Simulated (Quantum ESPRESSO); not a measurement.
## Mn2As: parallel and opposed starts

A self-consistent run ends on one state, which hangs on the start. Several orders of Mn2As are started in Quantum ESPRESSO and their energies compared.

Calculated with Quantum ESPRESSO 7.5; PBEsol; plane waves with GBRV 1.5 PBEsol potentials, no spin-orbit coupling.

## Step 1: The starting structure

It takes space group P4/nmm (No. 129, tetragonal). The conventional cell has a = 3.769 Å, b = 3.769 Å, c = 6.278 Å, α = 90.00°, β = 90.00°, γ = 90.00°. Nearest to Mn lie 4 As at 2.51 Å and 8 Mn at 2.67 to 2.80 Å. Nearest to Mn lie 5 As at 2.54 to 2.70 Å and 4 Mn at 2.80 Å. As has 9 Mn at 2.51 to 2.70 Å nearest. Farther neighbours are not listed.

As a file:

```cif
data_structure
_symmetry_space_group_name_H-M 'P4/nmm:1'
_symmetry_Int_Tables_number 129
_cell_length_a 3.7690
_cell_length_b 3.7690
_cell_length_c 6.2780
_cell_angle_alpha 90.000
_cell_angle_beta 90.000
_cell_angle_gamma 90.000
_cell_volume 89.18
loop_
_atom_site_label
_atom_site_type_symbol
_atom_site_symmetry_multiplicity
_atom_site_Wyckoff_symbol
_atom_site_fract_x
_atom_site_fract_y
_atom_site_fract_z
_atom_site_occupancy
Mn1 Mn 2 a 0.00000 0.00000 0.00000 1
Mn2 Mn 2 c 0.50000 0.00000 0.67000 1
As1 As 2 c 0.50000 0.00000 0.26500 1
```

The cell comes from the Crystallography Open Database.

## Step 2: Run 1 (ferro ++++)

The signs are those of the starting moments on the seeded atoms, the atoms that are given a moment.

Input file pw.in:

```
&CONTROL
  calculation = 'scf'
  prefix = 'pwscf'
  outdir = './tmp'
  pseudo_dir = './pseudo'
  disk_io = 'nowf'
/
&SYSTEM
  ibrav = 0
  celldm(1) = 8
  nat = 6
  ntyp = 2
  ecutwfc = 40
  ecutrho = 280
  nbnd = 53
  occupations = 'smearing'
  smearing = 'fd'
  degauss = 0.00734986
  nspin = 2
  starting_magnetization(1) = 0.2333
  starting_magnetization(2) = 0
/
&ELECTRONS
  conv_thr = 1.2d-08
  electron_maxstep = 150
  mixing_beta = 0.3
/
ATOMIC_SPECIES
Mn     54.9380 mn_pbesol_v1.5.uspp.F.UPF
As     74.9216 as_pbesol_v1.uspp.F.UPF
CELL_PARAMETERS alat
   0.8902972204643    0.0000000000000    0.0000000000000
   0.0000000000000    0.8902972204643    0.0000000000000
   0.0000000000000    0.0000000000000    1.4829625763001
ATOMIC_POSITIONS crystal
Mn      0.0000000000    0.0000000000    0.0000000000
Mn      0.5000000000    0.5000000000    0.0000000000
Mn      0.5000000000    0.0000000000    0.6700000000
Mn      0.0000000000    0.5000000000    0.3300000000
As      0.5000000000    0.0000000000    0.2650000000
As      0.0000000000    0.5000000000    0.7350000000
K_POINTS automatic
8 8 4 0 0 0
```

The run is started by

```sh
OMP_NUM_THREADS=1 mpirun -n 4 pw.x -nk 4 -in pw.in > pw.out
```

The log of the run:

```text
Program PWSCF v.7.5 starts

     Message from routine setup:
     using ibrav=0 with symmetry is DISCOURAGED, use correct ibrav instead

     K-points division:     npool     =       4
     Subspace diagonalization in iterative solution of the eigenvalue problem:

     G-vector sticks info
     --------------------
     sticks:   dense  smooth     PW     G-vecs:    dense   smooth      PW
     Sum        1117     657    193                47547    20535    3491

     Using Slab Decomposition

     bravais-lattice index     =            0
     lattice parameter (alat)  =       8.0000  a.u.
     unit-cell volume          =     601.8249 (a.u.)^3
     number of atoms/cell      =            6
     number of atomic types    =            2
     number of electrons       =        70.00
     number of Kohn-Sham states=           53
     kinetic-energy cutoff     =      40.0000  Ry
     charge density cutoff     =     280.0000  Ry
     scf convergence threshold =      1.2E-08
     mixing beta               =       0.3000
     number of iterations used =            8  plain     mixing
     Exchange-correlation= SLA  PW   PSX  PSC
                           (   1   4  10   8   0   0   0)

     celldm(1)=   8.000000  celldm(2)=   0.000000  celldm(3)=   0.000000
     celldm(4)=   0.000000  celldm(5)=   0.000000  celldm(6)=   0.000000

     crystal axes: (cart. coord. in units of alat)
               a(1) = (   0.890297   0.000000   0.000000 )
               a(2) = (   0.000000   0.890297   0.000000 )
               a(3) = (   0.000000   0.000000   1.482963 )

     reciprocal axes: (cart. coord. in units 2 pi/alat)
               b(1) = (  1.123220  0.000000  0.000000 )
               b(2) = (  0.000000  1.123220  0.000000 )
               b(3) = (  0.000000  0.000000  0.674326 )

     PseudoPot. # 1 for Mn read from file:
     mn_pbesol_v1.5.uspp.F.UPF
     Pseudo is Ultrasoft + core correction, Zval = 15.0
     Generated by new atomic code, or converted to UPF format
     Using radial grid of  859 points,  6 beta functions with:
                l(1) =   0
                l(2) =   0
                l(3) =   1
                l(4) =   1
                l(5) =   2
                l(6) =   2
     Q(r) pseudized with  8 coefficients,  rinner =    0.950   0.950   0.950
                                                       0.950   0.950

     PseudoPot. # 2 for As read from file:
     as_pbesol_v1.uspp.F.UPF
     Pseudo is Ultrasoft + core correction, Zval =  5.0
     Generated by new atomic code, or converted to UPF format
     Using radial grid of  875 points,  6 beta functions with:
                l(1) =   0
                l(2) =   0
                l(3) =   1
                l(4) =   1
                l(5) =   2
                l(6) =   2
     Q(r) pseudized with  8 coefficients,  rinner =    1.300   1.300   1.300
                                                       1.300   1.300

     atomic species   valence    mass     pseudopotential
     Mn               15.00    54.93800     Mn( 1.00)
     As                5.00    74.92160     As( 1.00)

     Starting magnetic structure
     atomic species   magnetization
     Mn              0.233
     As              0.000

     16 Sym. Ops., with inversion, found ( 8 have fractional translation)

   Cartesian axes

     site n.     atom                  positions (alat units)
         1        Mn     tau(   1) = (   0.0000000   0.0000000   0.0000000  )
         2        Mn     tau(   2) = (   0.4451486   0.4451486   0.0000000  )
         3        Mn     tau(   3) = (   0.4451486   0.0000000   0.9935849  )
         4        Mn     tau(   4) = (   0.0000000   0.4451486   0.4893777  )
         5        As     tau(   5) = (   0.4451486   0.0000000   0.3929851  )
         6        As     tau(   6) = (   0.0000000   0.4451486   1.0899775  )

     number of k points=    45  Fermi-Dirac smearing, width (Ry)=  0.0073
                       cart. coord. in units 2pi/alat
        k(    1) = (   0.0000000   0.0000000   0.0000000), wk =   0.0039062
        k(    2) = (   0.0000000   0.0000000   0.1685815), wk =   0.0078125
        k(    3) = (   0.0000000   0.0000000  -0.3371629), wk =   0.0039062
        k(    4) = (   0.0000000   0.1404025   0.0000000), wk =   0.0156250
        k(    5) = (   0.0000000   0.1404025   0.1685815), wk =   0.0312500
        [... 40 further k-points ...]

     Dense  grid:    47547 G-vectors     FFT dimensions: (  40,  40,  64)

     Smooth grid:    20535 G-vectors     FFT dimensions: (  30,  30,  48)

     Check: negative core charge=   -0.000039
     Generating pointlists ...
     new r_m :   0.2449 (alat units)  1.9595 (a.u.) for type    1
     new r_m :   0.2449 (alat units)  1.9595 (a.u.) for type    2

     Initial potential from superposition of free atoms

     starting charge      67.9992, renormalised to      70.0000
     Starting wfcs are   60 randomized atomic wfcs

     Self-consistent Calculation

     iteration #  1     ecut=    40.00 Ry     beta= 0.30
     Davidson diagonalization with overlap
     ethr =  1.00E-02,  avg # of iterations =  3.1

     total energy              =    -923.00429618 Ry
     estimated scf accuracy    <       5.03666788 Ry

     total magnetization       =     9.40 Bohr mag/cell
     absolute magnetization    =     9.70 Bohr mag/cell

     iteration #  2     ecut=    40.00 Ry     beta= 0.30
     Davidson diagonalization with overlap
     ethr =  7.20E-03,  avg # of iterations =  2.1

     total energy              =    -922.68666303 Ry
     estimated scf accuracy    <      10.04732537 Ry

     total magnetization       =     8.74 Bohr mag/cell
     absolute magnetization    =     9.25 Bohr mag/cell

     iteration #  3     ecut=    40.00 Ry     beta= 0.30
     Davidson diagonalization with overlap
     ethr =  7.20E-03,  avg # of iterations =  1.3

     total energy              =    -923.15679376 Ry
     estimated scf accuracy    <      32.43500642 Ry

     total magnetization       =     4.57 Bohr mag/cell
     absolute magnetization    =     5.10 Bohr mag/cell

     [... further iterations left out ...]

     iteration # 13     ecut=    40.00 Ry     beta= 0.30
     Davidson diagonalization with overlap
     ethr =  2.36E-09,  avg # of iterations =  3.8

     total energy              =    -924.30663771 Ry
     estimated scf accuracy    <       0.00000079 Ry

     total magnetization       =    10.69 Bohr mag/cell
     absolute magnetization    =    11.38 Bohr mag/cell

     iteration # 14     ecut=    40.00 Ry     beta= 0.30
     Davidson diagonalization with overlap
     ethr =  1.13E-09,  avg # of iterations =  1.3

     total energy              =    -924.30663791 Ry
     estimated scf accuracy    <       0.00000040 Ry

     total magnetization       =    10.69 Bohr mag/cell
     absolute magnetization    =    11.38 Bohr mag/cell

     iteration # 15     ecut=    40.00 Ry     beta= 0.30
     Davidson diagonalization with overlap
     ethr =  5.73E-10,  avg # of iterations =  1.2

     total energy              =    -924.30663800 Ry
     estimated scf accuracy    <       0.00000003 Ry

     total magnetization       =    10.69 Bohr mag/cell
     absolute magnetization    =    11.38 Bohr mag/cell

     iteration # 16     ecut=    40.00 Ry     beta= 0.30
     Davidson diagonalization with overlap
     ethr =  4.36E-11,  avg # of iterations =  4.1

     Magnetic moment per site  (integrated on atomic sphere of radius R)
     atom   1 (R=0.245)  charge= 13.3769  magn=  2.0165
     atom   2 (R=0.245)  charge= 13.3769  magn=  2.0165
     atom   3 (R=0.245)  charge= 13.2071  magn=  3.2493
     atom   4 (R=0.245)  charge= 13.2071  magn=  3.2493
     atom   5 (R=0.245)  charge=  2.8870  magn= -0.1010
     atom   6 (R=0.245)  charge=  2.8870  magn= -0.1010

     End of self-consistent calculation

     [... lines left out ...]
     the Fermi energy is    13.5499 ev

!    total energy              =    -924.30663806 Ry
     estimated scf accuracy    <          3.0E-09 Ry
     smearing contrib. (-TS)   =      -0.01195250 Ry
     internal energy E=F+TS    =    -924.29468555 Ry

     The total energy is F=E-TS. E is the sum of the following terms:
     one-electron contribution =    -506.22001567 Ry
     hartree contribution      =     284.38253417 Ry
     xc contribution           =    -168.13878751 Ry
     ewald contribution        =    -534.31841654 Ry

     total magnetization       =    10.69 Bohr mag/cell
     absolute magnetization    =    11.38 Bohr mag/cell

     convergence has been achieved in  16 iterations

=------------------------------------------------------------------------------=
   JOB DONE.
=------------------------------------------------------------------------------=
```

It took 72 s on 4 MPI ranks of Arm Neoverse V2, shared host; peak memory 0.64 GiB.

Spin moment in the atom's sphere by atom:

| atom | spin moment in the atom's sphere (μB) |
| --- | --- |
| Mn1 | 2.02 |
| Mn2 | 2.02 |
| Mn3 | 3.25 |
| Mn4 | 3.25 |
| As5 | -0.10 |
| As6 | -0.10 |

Read from the output:

| Item | Value |
| --- | --- |
| smearing term TS | 0.1626 eV |
| magnetization | 10.69 μB |
| absolute magnetization | 11.38 μB |
| final state | ferromagnetic |

## Step 3: Start 2: antiferro ++−−

Input file pw.in:

```
&CONTROL
  calculation = 'scf'
  prefix = 'pwscf'
  outdir = './tmp'
  pseudo_dir = './pseudo'
  disk_io = 'nowf'
/
&SYSTEM
  ibrav = 0
  celldm(1) = 8
  nat = 6
  ntyp = 3
  ecutwfc = 40
  ecutrho = 280
  nbnd = 46
  occupations = 'smearing'
  smearing = 'fd'
  degauss = 0.00734986
  nspin = 2
  starting_magnetization(1) = 0.2333
  starting_magnetization(2) = -0.2333
  starting_magnetization(3) = 0
/
&ELECTRONS
  conv_thr = 1.2d-08
  electron_maxstep = 150
  mixing_beta = 0.3
/
ATOMIC_SPECIES
Mn1    54.9380 mn_pbesol_v1.5.uspp.F.UPF
Mn2    54.9380 mn_pbesol_v1.5.uspp.F.UPF
As     74.9216 as_pbesol_v1.uspp.F.UPF
CELL_PARAMETERS alat
   0.8902972204643    0.0000000000000    0.0000000000000
   0.0000000000000    0.8902972204643    0.0000000000000
   0.0000000000000    0.0000000000000    1.4829625763001
ATOMIC_POSITIONS crystal
Mn1     0.0000000000    0.0000000000    0.0000000000
Mn1     0.5000000000    0.5000000000    0.0000000000
Mn2     0.5000000000    0.0000000000    0.6700000000
Mn2     0.0000000000    0.5000000000    0.3300000000
As      0.5000000000    0.0000000000    0.2650000000
As      0.0000000000    0.5000000000    0.7350000000
K_POINTS automatic
8 8 4 0 0 0
```

The log of the run:

```text
[banner, memory and clock lines left out]
Program PWSCF v.7.5 starts

     Message from routine setup:
     using ibrav=0 with symmetry is DISCOURAGED, use correct ibrav instead

     bravais-lattice index     =            0
     lattice parameter (alat)  =       8.0000  a.u.
     unit-cell volume          =     601.8249 (a.u.)^3
     number of atoms/cell      =            6
     number of atomic types    =            3
     number of electrons       =        70.00
     number of Kohn-Sham states=           46
     kinetic-energy cutoff     =      40.0000  Ry
     charge density cutoff     =     280.0000  Ry
     scf convergence threshold =      1.2E-08
     mixing beta               =       0.3000
     number of iterations used =            8  plain     mixing
     Exchange-correlation= SLA  PW   PSX  PSC
                           (   1   4  10   8   0   0   0)

     celldm(1)=   8.000000  celldm(2)=   0.000000  celldm(3)=   0.000000
     celldm(4)=   0.000000  celldm(5)=   0.000000  celldm(6)=   0.000000

     crystal axes: (cart. coord. in units of alat)
               a(1) = (   0.890297   0.000000   0.000000 )
               a(2) = (   0.000000   0.890297   0.000000 )
               a(3) = (   0.000000   0.000000   1.482963 )

     reciprocal axes: (cart. coord. in units 2 pi/alat)
               b(1) = (  1.123220  0.000000  0.000000 )
               b(2) = (  0.000000  1.123220  0.000000 )
               b(3) = (  0.000000  0.000000  0.674326 )

     PseudoPot. # 1 for Mn read from file:
     mn_pbesol_v1.5.uspp.F.UPF
     Pseudo is Ultrasoft + core correction, Zval = 15.0

     PseudoPot. # 2 for Mn read from file:
     mn_pbesol_v1.5.uspp.F.UPF
     Pseudo is Ultrasoft + core correction, Zval = 15.0

     PseudoPot. # 3 for As read from file:
     as_pbesol_v1.uspp.F.UPF
     Pseudo is Ultrasoft + core correction, Zval =  5.0

     atomic species   valence    mass     pseudopotential
     Mn1              15.00    54.93800     Mn( 1.00)
     Mn2              15.00    54.93800     Mn( 1.00)
     As                5.00    74.92160     As( 1.00)

     Starting magnetic structure
     atomic species   magnetization
     Mn1             0.233
     Mn2            -0.233
     As              0.000

     16 Sym. Ops., with inversion, found ( 8 have fractional translation)

   Cartesian axes

     site n.     atom                  positions (alat units)
         1        Mn1    tau(   1) = (   0.0000000   0.0000000   0.0000000  )
         2        Mn1    tau(   2) = (   0.4451486   0.4451486   0.0000000  )
         3        Mn2    tau(   3) = (   0.4451486   0.0000000   0.9935849  )
         4        Mn2    tau(   4) = (   0.0000000   0.4451486   0.4893777  )
         5        As     tau(   5) = (   0.4451486   0.0000000   0.3929851  )
         6        As     tau(   6) = (   0.0000000   0.4451486   1.0899775  )

     number of k points=    45  Fermi-Dirac smearing, width (Ry)=  0.0073
                       cart. coord. in units 2pi/alat
        k(    1) = (   0.0000000   0.0000000   0.0000000), wk =   0.0039062
        k(    2) = (   0.0000000   0.0000000   0.1685815), wk =   0.0078125
        k(    3) = (   0.0000000   0.0000000  -0.3371629), wk =   0.0039062
        k(    4) = (   0.0000000   0.1404025   0.0000000), wk =   0.0156250
        k(    5) = (   0.0000000   0.1404025   0.1685815), wk =   0.0312500
        [... 40 further k-points ...]

     Dense  grid:    47547 G-vectors     FFT dimensions: (  40,  40,  64)

     Smooth grid:    20535 G-vectors     FFT dimensions: (  30,  30,  48)

     Check: negative core charge=   -0.000039
     Generating pointlists ...
     new r_m :   0.2449 (alat units)  1.9595 (a.u.) for type    1
     new r_m :   0.2477 (alat units)  1.9820 (a.u.) for type    2
     new r_m :   0.2449 (alat units)  1.9595 (a.u.) for type    3

     Initial potential from superposition of free atoms

     starting charge      67.9992, renormalised to      70.0000
     Starting wfcs are   60 randomized atomic wfcs

     Self-consistent Calculation

     iteration #  1     ecut=    40.00 Ry     beta= 0.30
     Davidson diagonalization with overlap
     ethr =  1.00E-02,  avg # of iterations =  2.3

     total energy              =    -923.17045343 Ry
     estimated scf accuracy    <       4.74406000 Ry

     total magnetization       =    -1.24 Bohr mag/cell
     absolute magnetization    =    10.59 Bohr mag/cell

     iteration #  2     ecut=    40.00 Ry     beta= 0.30
     Davidson diagonalization with overlap
     ethr =  6.78E-03,  avg # of iterations =  3.2

     total energy              =    -922.53851845 Ry
     estimated scf accuracy    <      12.32545505 Ry

     total magnetization       =     1.46 Bohr mag/cell
     absolute magnetization    =     8.92 Bohr mag/cell

     [... further iterations left out ...]

     iteration # 15     ecut=    40.00 Ry     beta= 0.30
     Davidson diagonalization with overlap
     ethr =  7.98E-10,  avg # of iterations =  3.2

     negative rho (up, down):  6.999E-05 0.000E+00

     total energy              =    -924.33453284 Ry
     estimated scf accuracy    <       0.00000007 Ry

     total magnetization       =    -2.71 Bohr mag/cell
     absolute magnetization    =    12.12 Bohr mag/cell

     iteration # 16     ecut=    40.00 Ry     beta= 0.30
     Davidson diagonalization with overlap
     ethr =  1.05E-10,  avg # of iterations =  4.3

     negative rho (up, down):  6.966E-05 0.000E+00

     Magnetic moment per site  (integrated on atomic sphere of radius R)
     atom   1 (R=0.245)  charge= 13.3720  magn=  2.1806
     atom   2 (R=0.245)  charge= 13.3720  magn=  2.1806
     atom   3 (R=0.248)  charge= 13.2392  magn= -3.4371
     atom   4 (R=0.248)  charge= 13.2392  magn= -3.4371
     atom   5 (R=0.245)  charge=  2.9093  magn= -0.0170
     atom   6 (R=0.245)  charge=  2.9093  magn= -0.0170

     End of self-consistent calculation

     [... lines left out ...]
     the Fermi energy is    13.5221 ev

!    total energy              =    -924.33453292 Ry
     estimated scf accuracy    <          5.8E-09 Ry
     smearing contrib. (-TS)   =      -0.00947806 Ry
     internal energy E=F+TS    =    -924.32505485 Ry

     The total energy is F=E-TS. E is the sum of the following terms:
     one-electron contribution =    -505.75524070 Ry
     hartree contribution      =     283.95314397 Ry
     xc contribution           =    -168.20454158 Ry
     ewald contribution        =    -534.31841654 Ry

     total magnetization       =    -2.71 Bohr mag/cell
     absolute magnetization    =    12.12 Bohr mag/cell

     convergence has been achieved in  16 iterations
```

It took 65 s on 4 MPI ranks; peak memory 0.63 GiB; 4.3 min of CPU time.

Spin moment in the atom's sphere by atom:

| atom | spin moment in the atom's sphere (μB) |
| --- | --- |
| Mn1 | 2.18 |
| Mn2 | 2.18 |
| Mn3 | -3.44 |
| Mn4 | -3.44 |
| As5 | -0.02 |
| As6 | -0.02 |

This step gave:

```yaml
smearing_term_ts: 0.1290 eV
magnetization: -2.713 μB
absolute_magnetization: 12.12 μB
final_state: ferrimagnetic
```

(Continued in part 2 of 2.)

[Logs and program files are shortened in this print: banners, set-up blocks, solver, clock and traceback lines can be left out without a mark of their own.]

[Logs are printed without paths, hosts, clocks, repeated set-up lines and the standing remarks that a program may print on its own settings, such as how far it seeks lower states.]

[Hosts, paths, dates, database ids (printed as entryN), source tags and the programs' standing remarks are cut or masked in the printed files.]

[Where a cell is said to come from a database of computed structures, the database is the Materials Project.]
